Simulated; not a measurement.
## Habitual settings against a tight run: CuAu3 (P1, 8 atoms in the cell)

Self-consistent single point.

```yaml
crystal:
  lattice:
    - [5.63870, 0.00000, 0.00000]
    - [-2.81935, 4.88326, 0.00000]
    - [0.00000, 0.00000, 4.70413]
  atoms:
    - { symbol: Cu, position: [0.66422, 0.32929, 0.25095] }
    - { symbol: Cu, position: [0.33377, 0.67002, 0.75184] }
    - { symbol: Au, position: [0.33184, 0.16991, 0.75053] }
    - { symbol: Au, position: [0.66519, 0.83015, 0.24997] }
    - { symbol: Au, position: [0.17513, 0.33802, 0.25145] }
    - { symbol: Au, position: [0.82634, 0.66054, 0.74706] }
    - { symbol: Au, position: [0.83369, 0.16903, 0.74501] }
    - { symbol: Au, position: [0.16981, 0.83304, 0.25319] }
```

Method of the run: LDA (PW92), PAW files made with PBE (plane waves).

Base settings: basis.ecutwfc = 420 eV; kpoints.mp_grid.grid = 4 4 5; hamiltonian.xc = lda; hamiltonian.pseudopotentials = {kind: paw} (the program's default PAW files); scf.occupations.method = methfessel_paxton; scf.occupations.width = 0.1 eV.

Tight run (finer mesh or higher cutoff; not a proven limit): basis.ecutwfc: 420 eV → 590 eV; kpoints.mp_grid.grid: 4 4 5 → 6 6 7; scf.convergence.dr2_threshold: default (1e-07 eV) → 1e-09 eV. It gave Fermi level (on the code's own zero) 18.73 eV; pressure -9.37 GPa; largest force (vector length) 0.375 eV/Å.

Quick runs, as changes from the base:
- A: the base itself
- B: basis.ecutwfc: 420 eV → 335 eV; kpoints.mp_grid.grid: 4 4 5 → 2 2 2; hamiltonian.xc: lda → pbesol; scf.occupations.method: methfessel_paxton → fermi_dirac; scf.occupations.width: 0.1 eV → 0.272 eV; kpoints.mp_grid.shift: default → 0.5 0.5 0.5 [PBEsol]
- C: basis.ecutwfc: 420 eV → 335 eV; kpoints.mp_grid.grid: 4 4 5 → 6 6 6; kpoints.mp_grid.shift: default → 0.5 0.5 0.5
- D: basis.ecutwfc: 420 eV → 295 eV; kpoints.mp_grid.grid: 4 4 5 → 4 4 4; scf.occupations.method: methfessel_paxton → cold; scf.occupations.width: 0.1 eV → 0.272 eV; kpoints.mp_grid.shift: default → 0.5 0.5 0.5
- E: basis.ecutwfc: 420 eV → 250 eV; kpoints.mp_grid.grid: 4 4 5 → 3 3 3; scf.occupations.method: methfessel_paxton → cold; scf.occupations.width: 0.1 eV → 0.272 eV; scf.convergence.dr2_threshold: default (1e-07 eV) → 0.001 eV
- F: basis.ecutwfc: 420 eV → 250 eV; kpoints.mp_grid.grid: 4 4 5 → 6 6 6

Energies are extrapolated to zero smearing width, which holds to low order in the width alone.

Dashes: time of A, B, D, E, under 30 s; energy of B, another energy zero.

† marks runs with another functional, U, potentials or spin treatment: their distance from the tight run is not a convergence error alone.

The count of work is k-points × plane waves × bands × iterations; it is no time. Core times come from one kind of shared machine and are given to one figure; runs under 30 s give none.

Pressures in the table are the program's without its Pulay estimate, at a fixed set of plane waves; the tight run's value above holds the estimate.

The starting cell comes from a database of computed structures (which also holds hypothetical and non-ambient phases and stackings), without a prior relaxation at this level. Its atoms were displaced at random from the sites of space group no. 194. Spin polarisation is off. In the base run, with a pressure of about -9 GPa the cell is away from its equilibrium volume at this level.

| run | energy less tight (meV/atom) | pressure less tight (GPa) | largest miss in a force vector (eV/Å) | count of work / tight | core time / tight (rough) |
|---|---|---|---|---|---|
| A | 17.4 | -0.01 | 0.062 | 0.16 | – |
| B† | – | 3.36 | 0.126 | 0.011 | – |
| C | 0.4 | -1.71 | 0.022 | 0.28 | 0.4 |
| D | 110.9 | -13.10 | 0.057 | 0.070 | – |
| E | 1185.0 | -79.29 | 0.166 | 0.017 | – |
| F | 1115.9 | -80.24 | 0.095 | 0.19 | 0.2 |

Among the runs at the tight run's level, the energy misses run from 0.4 to 1185.0 meV/atom.

Keys are those of the program.
